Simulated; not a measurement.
Molecule: SiBr₃ (charge 0, doublet). It need not be the lowest isomer of its formula. 
Structure (B3LYP-D3(BJ)/def2-TZVP minimum search):
```xyz
4

Si     0.0075    -0.0344     0.6428
Br    -1.2014    -1.7323    -0.1648
Br     2.1048    -0.1642    -0.1192
Br    -0.9064     1.9102     0.0268
```
Charge 0, spin multiplicity 2.

Basis-set convergence of Hartree-Fock and MP2 correlation energies (hartree) with the program. Valence correlation only, unless marked. Open shells are spin-unrestricted. No spin-orbit coupling. Frozen are the shells of the preceding noble gas and the d and f shells that filled before the atom's block. No relativistic terms.

| basis | functions | E(HF) | E(corr, MP2) |
|---|---|---|---|
| def2-SVP | 114 | -8005.25155 | -0.42875 |
| def2-TZVPP | 186 | ___ | ___ |

Task: Fill in the missing entries.

Result: 
- def2-TZVPP, E(HF): -8006.30599
- def2-TZVPP, E(corr, MP2): -0.57154
